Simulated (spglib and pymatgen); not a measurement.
Space group P-1 (No. 2); a = 6.1998 Å, b = 7.6013 Å, c = 8.6977 Å, α = 98.37°, β = 104.48°, γ = 102.25°

```tsv
atom	site	symmetry	x	y	z
Al	2i	1	0.2381	0.3116	0.5808
Al	2i	1	0.5317	0.1052	0.7899
Al	2i	1	0.9843	0.2990	0.0221
P	2i	1	0.0091	0.0072	0.2599
P	2i	1	0.1995	0.5963	0.3431
P	2i	1	0.5221	0.3007	0.1304
O	2i	1	0.9464	0.1403	0.1548
O	2i	1	0.2243	0.1212	0.7327
O	2i	1	0.1364	0.8803	0.1734
O	2i	1	0.1713	0.0949	0.4268
O	2i	1	0.0627	0.5300	0.1552
O	2i	1	0.2613	0.4390	0.4167
O	2i	1	0.0657	0.6994	0.4307
O	2i	1	0.5614	0.2661	0.6496
O	2i	1	0.3551	0.7314	0.0109
O	2i	1	0.5210	0.1333	0.2115
O	2i	1	0.2810	0.3045	0.0389
O	2i	1	0.6557	0.4785	0.2506
```

**Question.** List all atoms of the conventional cell.

**Answer.** 36 atoms, in fractional coordinates:

```tsv
atom	x	y	z
Al	0.2381	0.3116	0.5808
Al	0.7619	0.6884	0.4192
Al	0.4683	0.8948	0.2101
Al	0.5317	0.1052	0.7899
Al	0.0157	0.7010	0.9779
Al	0.9843	0.2990	0.0221
P	0.0091	0.0072	0.2599
P	0.9909	0.9928	0.7401
P	0.1995	0.5963	0.3431
P	0.8005	0.4037	0.6569
P	0.4779	0.6993	0.8696
P	0.5221	0.3007	0.1304
O	0.0536	0.8597	0.8452
O	0.9464	0.1403	0.1548
O	0.2243	0.1212	0.7327
O	0.7757	0.8788	0.2673
O	0.1364	0.8803	0.1734
O	0.8636	0.1197	0.8266
O	0.1713	0.0949	0.4268
O	0.8287	0.9051	0.5732
O	0.0627	0.5300	0.1552
O	0.9373	0.4700	0.8448
O	0.2613	0.4390	0.4167
O	0.7387	0.5610	0.5833
O	0.0657	0.6994	0.4307
O	0.9343	0.3006	0.5693
O	0.4386	0.7339	0.3504
O	0.5614	0.2661	0.6496
O	0.3551	0.7314	0.0109
O	0.6449	0.2686	0.9891
O	0.4790	0.8667	0.7885
O	0.5210	0.1333	0.2115
O	0.2810	0.3045	0.0389
O	0.7190	0.6955	0.9611
O	0.3443	0.5215	0.7494
O	0.6557	0.4785	0.2506
```

Coordinates from mp-1019514 of the Materials Project (computed, not measured). Analysis: spglib and pymatgen, 0.01 Å.
